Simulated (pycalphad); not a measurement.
Computed with pycalphad from the COST 507 light-alloy database (1999), at 1 atm. The database dates from 1999; later assessments differ in places, in temperatures and in the compounds included. Kinetics are ignored, which matters at the lower temperatures.

### Question
How does the equilibrium phase assembly of Ti-18.15Ta (wt.%) change on cooling from 2577 °C to 252 °C?

### Answer
```
T (°C)     phases above     phases below
------  ---------------  ---------------
1737.3           LIQUID  BCC_A2 + LIQUID
1712.0  BCC_A2 + LIQUID           BCC_A2
803.3            BCC_A2  BCC_A2 + HCP_A3
```
Changes were sought between steps of 75 K, so a narrower field can be missed.

BCC_A2 is bcc; HCP_A3 is hcp.
